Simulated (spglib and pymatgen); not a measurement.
## Rb3YBr6 structure problem

```
CELL_PARAMETERS angstrom
      0.00000     6.05595     6.05595
      6.05595     0.00000     6.05595
      6.05595     6.05595     0.00000
ATOMIC_POSITIONS crystal
  Rb 0.75000 0.75000 0.75000
  Rb 0.25000 0.25000 0.25000
  Rb 0.50000 0.50000 0.50000
  Y  0.00000 0.00000 0.00000
  Br 0.76930 0.23070 0.23070
  Br 0.23070 0.76930 0.76930
  Br 0.23070 0.76930 0.23070
  Br 0.76930 0.23070 0.76930
  Br 0.23070 0.23070 0.76930
  Br 0.76930 0.76930 0.23070
```

Write the same structure as an XYZ file.


```xyz
10
Lattice="0.0000 6.0560 6.0560 6.0560 0.0000 6.0560 6.0560 6.0560 0.0000" Properties=species:S:1:pos:R:3 pbc="T T T"
Rb     9.0839     9.0839     9.0839
Rb     3.0280     3.0280     3.0280
Rb     6.0560     6.0560     6.0560
Y      0.0000     0.0000     0.0000
Br     2.7942     6.0560     6.0560
Br     9.3177     6.0560     6.0560
Br     6.0560     2.7942     6.0560
Br     6.0560     9.3177     6.0560
Br     6.0560     6.0560     2.7942
Br     6.0560     6.0560     9.3177
```

Coordinates from mp-1114104 of the Materials Project (computed, not measured). (spglib and pymatgen; tolerance 0.01 Å.)
